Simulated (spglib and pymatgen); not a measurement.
A powder of Cs$_{2}$NaPrBr$_{6}$ is cubic.

Simulated powder pattern, Fe Kα, λ = 1.93735 Å (kinematic, ideal powder, no thermal factors, no anomalous dispersion; the 18 strongest lines at most, above 1 %, up to 2θ = 90°):

| 2θ (°) | I/Imax (%) |
|---|---|
| 16.48 | 18 |
| 19.05 | 3.4 |
| 27.07 | 39 |
| 31.85 | 10 |
| 33.31 | 82 |
| 38.65 | 100 |
| 42.28 | 4.2 |
| 47.82 | 18 |
| 50.92 | 4.4 |
| 55.81 | 70 |
| 58.61 | 4.3 |
| 63.10 | 8.0 |
| 66.57 | 34 |
| 69.95 | 24 |
| 72.43 | 2.4 |
| 76.51 | 9.4 |
| 82.89 | 12 |
| 89.18 | 5.1 |

What lattice and cell parameters give these lines?

With 1/d² = (h² + k² + l²)/a², the values of sin²θ stand in the ratios 3 : 4 : 8 : 11 : 12 : 16 : 19 : 24 : 27 : 32 : 35 : 40 : 44 : 48 : 51 : 56 : 64 : 72. Centring F, a = 11.708 Å, b = 11.708 Å, c = 11.708 Å, α = 90.00°, β = 90.00°, γ = 90.00°. Lines: 16.48° (111), 19.05° (200), 27.07° (220), 31.85° (311), 33.31° (222), 38.65° (400), 42.28° (331), 47.82° (422), 50.92° (511)+(333), 55.81° (440), 58.61° (531), 63.10° (620), 66.57° (622), 69.95° (444), 72.43° (551)+(711), 76.51° (642), 82.89° (800), 89.18° (822)+(660). The structure behind the pattern has space group Fm-3m (No. 225); the lines alone need not fix it.

The structure is the DFT-relaxed one (GGA, GGA+U or r2SCAN) of Materials Project entry mp-1112146. By spglib and pymatgen, symprec 0.01 Å.
